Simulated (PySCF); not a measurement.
Gas-phase reaction: 4 vinylsilane ⇌ 2 SiH3 + 3 C2H2 (acetylene) + 2 CH3SiH3

Computed with PySCF (xtb for GFN2) and rigid-rotor harmonic-oscillator thermochemistry at 1 bar. † marks an energy on the PBE0/def2-TZVP geometry and frequencies; other levels use their own. MP2 freezes the core. 6-31G* has spherical d functions here. Open shells (unrestricted): SiH3 (multiplicity 2); the rest are closed-shell singlets. GFN2 has no spin-polarisation term. B3LYP is the form with VWN-RPA correlation. MP2 isn't extrapolated to the basis-set limit; its ΔH°(298 K) is 623.1 kJ in def2-SVP and 633.5 kJ in def2-TZVPP. The harmonic model lacks anharmonicity and excited electronic states, which grow with temperature; levels with a mode under 35 cm⁻¹ are left out. Internal rotation in vinylsilane, CH3SiH3 is treated as a harmonic vibration of one conformer, which makes the entropy rough.

```tsv
level	ΔE electronic, kJ	ΔH°(298 K), kJ	ΔS°(298 K), J/K	ΔG°(1800 K), kJ
B3LYP/6-31G*	723	678	407	-62
GFN2-xTB	634	605	389	-88
HF/6-31G*	631	585	403	-144
HF/def2-TZVP†	595	553	400	-170
MP2/def2-SVP†	665	623	400	-100
MP2/def2-TZVPP†	675	633	400	-90
PBE/def2-TZVP†	702	661	400	-63
PBE0/def2-QZVP†	719	677	400	-47
LDA/def2-TZVP†	821	779	400	56
ωB97M-V/def2-TZVP†	719	678	400	-46
ωB97X-V/def2-TZVP†	737	696	400	-28
```
ΔH° is lowest at HF/def2-TZVP† and highest at LDA/def2-TZVP†. No reference value is set beside these.
